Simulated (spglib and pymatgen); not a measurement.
Space group P-1 (No. 2); a = 6.8500 Å, b = 9.0416 Å, c = 11.7631 Å, α = 80.48°, β = 89.85°, γ = 79.04°

```json
[
 {"atom": "Ti", "site": "2i", "symmetry": "1", "x": "0.1665", "y": "0.3310", "z": "0.4947"},
 {"atom": "Ti", "site": "2i", "symmetry": "1", "x": "0.1798", "y": "0.2765", "z": "0.7654"},
 {"atom": "Ti", "site": "2i", "symmetry": "1", "x": "0.7518", "y": "0.0015", "z": "0.0025"},
 {"atom": "Ti", "site": "1f", "symmetry": "-1", "x": "0.5000", "y": "0.0000", "z": "0.5000"},
 {"atom": "Ti", "site": "2i", "symmetry": "1", "x": "0.4215", "y": "0.3343", "z": "0.0002"},
 {"atom": "Ti", "site": "2i", "symmetry": "1", "x": "0.6700", "y": "0.3223", "z": "0.4985"},
 {"atom": "Ti", "site": "2i", "symmetry": "1", "x": "0.0815", "y": "0.6623", "z": "0.0024"},
 {"atom": "Ti", "site": "1b", "symmetry": "-1", "x": "0.0000", "y": "0.0000", "z": "0.5000"},
 {"atom": "S", "site": "2i", "symmetry": "1", "x": "0.2015", "y": "0.1974", "z": "0.1159"},
 {"atom": "S", "site": "2i", "symmetry": "1", "x": "0.2280", "y": "0.0855", "z": "0.6257"},
 {"atom": "S", "site": "2i", "symmetry": "1", "x": "0.4695", "y": "0.1366", "z": "0.8732"},
 {"atom": "S", "site": "2i", "symmetry": "1", "x": "0.7293", "y": "0.0821", "z": "0.6214"},
 {"atom": "S", "site": "2i", "symmetry": "1", "x": "0.4392", "y": "0.2481", "z": "0.3773"},
 {"atom": "S", "site": "2i", "symmetry": "1", "x": "0.7000", "y": "0.1966", "z": "0.1201"},
 {"atom": "S", "site": "2i", "symmetry": "1", "x": "0.3688", "y": "0.5268", "z": "0.1226"},
 {"atom": "S", "site": "2i", "symmetry": "1", "x": "0.1323", "y": "0.4793", "z": "0.8712"},
 {"atom": "S", "site": "2i", "symmetry": "1", "x": "0.3914", "y": "0.4166", "z": "0.6214"},
 {"atom": "S", "site": "2i", "symmetry": "1", "x": "0.1006", "y": "0.5862", "z": "0.3745"},
 {"atom": "S", "site": "2i", "symmetry": "1", "x": "0.0628", "y": "0.7514", "z": "0.6232"},
 {"atom": "S", "site": "2i", "symmetry": "1", "x": "0.0384", "y": "0.8631", "z": "0.1271"}
]
```

Primitive lattice vectors (Å):
```
 6.8500   0.0000   0.0000
 1.7196   8.8766   0.0000
 0.0306   1.9750  11.5961
```

Compute the reciprocal basis b1, b2, b3 (a_i·b_j = 2π δ_ij).

rows in 1/Å:
```
 0.9173  -0.1777   0.0278
 0.0000   0.7078  -0.1206
 0.0000   0.0000   0.5418
```

Zone volume 0.3518 Å⁻³.

How many irreducible k-points remain of a Γ-centred 8×6×4 mesh, with time reversal?

100 of 192.

Coordinates from mp-673657 of the Materials Project (computed, not measured). Analysis: spglib and pymatgen, 0.01 Å.
